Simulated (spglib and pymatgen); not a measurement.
Space group I4/mmm (No. 139); a = b = 5.679 Å, c = 18.122 Å, α = β = γ = 90.00°

```csv
atom,site,symmetry,x,y,z
Cs,4e,4mm,0.0000,0.0000,0.3578
Ca,2a,4/mmm,0.0000,0.0000,0.0000
Br,4e,4mm,0.0000,0.0000,0.1597
Br,4c,mmm.,0.0000,0.5000,0.0000
```

Problem. With the formal charges Cs +1, Ca +2, Br -1, give the electrostatic site potentials and the Ewald energy per formula unit.

Solution. Ewald energy -37.94 eV per Cs2CaBr4 (-3661 kJ/mol). Potentials: Cs (4e) -6.87 V, Ca (2a) -15.17 V, Br (4e) 7.08 V, Br (4c) 8.82 V (zero of potential: the cell average). This is the point-charge term alone, without repulsion, polarisation or covalency.

Structure: Materials Project mp-1025267, relaxed with DFT. (spglib and pymatgen; tolerance 0.01 Å.)
